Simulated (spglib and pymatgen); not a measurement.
# LaV₂BiO₈: a form to analyse

An unreduced description of a crystal follows.

```yaml
crystal:
  lattice:
    - [7.28782, -5.79630, 3.47617]
    - [-1.61794, -5.05493, -3.23200]
    - [-2.74648, 0.41805, -5.95022]
  atoms:
    - { symbol: Bi, position: [0.63965, 0.05081, 0.10603] }
    - { symbol: La, position: [0.13965, 0.05081, 0.35603] }
    - { symbol: O, position: [0.46080, 0.05081, 0.59717] }
    - { symbol: O, position: [0.81850, 0.05081, 0.95487] }
    - { symbol: O, position: [0.95879, 0.41253, 0.66255] }
    - { symbol: O, position: [0.81850, 0.69311, 0.79374] }
    - { symbol: O, position: [0.32051, 0.68909, 0.38599] }
    - { symbol: O, position: [0.95879, 0.05081, 0.50693] }
    - { symbol: O, position: [0.46080, 0.40851, 0.07834] }
    - { symbol: O, position: [0.32051, 0.05081, 0.86865] }
    - { symbol: V, position: [0.13965, 0.05081, 0.85603] }
    - { symbol: V, position: [0.63965, 0.05081, 0.60603] }
```

Q: Reduce this cell to its standard setting and name the space group.

A: Tetragonal, point group -42m, Pearson symbol tI24; the primitive cell holds 12 atoms. Sites, in one of the equivalent choices of origin:

Space group I-4m2 (No. 119); a = b = 7.461 Å, c = 6.567 Å, α = β = γ = 90.00°

```
atom  site  symmetry       x       y       z
----  ----  --------  ------  ------  ------
La      2d      -4m2  0.5000  0.0000  0.2500
V       2c      -4m2  0.0000  0.5000  0.2500
V       2b      -4m2  0.0000  0.0000  0.5000
Bi      2a      -4m2  0.0000  0.0000  0.0000
O       8i       .m.  0.0000  0.3191  0.0818
O       8i       .m.  0.1788  0.0000  0.3300
```

The structure is the DFT-relaxed one (GGA, GGA+U or r2SCAN) of Materials Project entry mp-1222712. By spglib and pymatgen, symprec 0.01 Å.
